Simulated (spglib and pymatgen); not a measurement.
## ScNi4Au in F-43m

```cif
data_Au4Ni16Sc4
_chemical_formula_sum 'Sc4 Ni16 Au4'
_space_group_name_H-M_alt 'F-43m'
_space_group_IT_number 216
_space_group_name_Hall 'F -4 2 3'
_cell_length_a 6.76849
_cell_length_b 6.76849
_cell_length_c 6.76849
_cell_angle_alpha 90.000
_cell_angle_beta 90.000
_cell_angle_gamma 90.000
loop_
_atom_site_label
_atom_site_type_symbol
_atom_site_symmetry_multiplicity
_atom_site_Wyckoff_symbol
_atom_site_fract_x
_atom_site_fract_y
_atom_site_fract_z
_atom_site_occupancy
Sc1 Sc 4 d 0.75000 0.75000 0.75000 1
Ni1 Ni 16 e 0.12540 0.12540 0.12540 1
Au1 Au 4 b 0.50000 0.50000 0.50000 1
```

Task: How many optical modes are there at Γ, of which symmetry, and which show in IR and Raman spectra?

Result: Point group -43m, 6 atoms in the primitive cell, 18 modes. Γ = A1 + E + T1 + 4T2. Acoustic: T2. IR active: 3T2. Raman active: A1 + E + 3T2. Silent: T1. (Labels as in phonopy's character tables, standard setting.)

Coordinates from mp-1072255 of the Materials Project (computed, not measured). Worked out with spglib and pymatgen to 0.01 Å.
